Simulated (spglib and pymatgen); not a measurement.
Space group Ima2 (No. 46); a = 7.368 Å, b = 11.195 Å, c = 6.492 Å, α = β = γ = 90.00°

```tsv
atom	site	symmetry	x	y	z
Ti	4b	m..	0.2500	0.7181	0.0247
Ti	4b	m..	0.2500	0.0008	0.1675
Ti	4b	m..	0.2500	0.3047	0.0428
As	8c	1	0.0027	0.1670	0.2463
As	4b	m..	0.2500	0.5357	0.2513
Ru	8c	1	0.0403	0.3764	0.3720
Ru	4a	..2	0.0000	0.0000	0.4973
```

Q: List all atoms of the conventional cell.

A: 36 atoms, in fractional coordinates:

```
atom       x       y       z
----  ------  ------  ------
Ti    0.2500  0.7181  0.0247
Ti    0.2500  0.7819  0.5247
Ti    0.7500  0.2181  0.5247
Ti    0.7500  0.2819  0.0247
Ti    0.2500  0.0008  0.1675
Ti    0.2500  0.4992  0.6675
Ti    0.7500  0.5008  0.6675
Ti    0.7500  0.9992  0.1675
Ti    0.2500  0.1953  0.5428
Ti    0.2500  0.3047  0.0428
Ti    0.7500  0.6953  0.0428
Ti    0.7500  0.8047  0.5428
As    0.0027  0.1670  0.2463
As    0.0027  0.3330  0.7463
As    0.4973  0.1670  0.2463
As    0.4973  0.3330  0.7463
As    0.5027  0.6670  0.7463
As    0.5027  0.8330  0.2463
As    0.9973  0.6670  0.7463
As    0.9973  0.8330  0.2463
As    0.2500  0.5357  0.2513
As    0.2500  0.9643  0.7513
As    0.7500  0.0357  0.7513
As    0.7500  0.4643  0.2513
Ru    0.0403  0.1236  0.8720
Ru    0.0403  0.3764  0.3720
Ru    0.4597  0.1236  0.8720
Ru    0.4597  0.3764  0.3720
Ru    0.5403  0.6236  0.3720
Ru    0.5403  0.8764  0.8720
Ru    0.9597  0.6236  0.3720
Ru    0.9597  0.8764  0.8720
Ru    0.0000  0.0000  0.4973
Ru    0.0000  0.5000  0.9973
Ru    0.5000  0.0000  0.4973
Ru    0.5000  0.5000  0.9973
```

Coordinates from mp-1208217 of the Materials Project (computed, not measured). By spglib and pymatgen, symprec 0.01 Å.
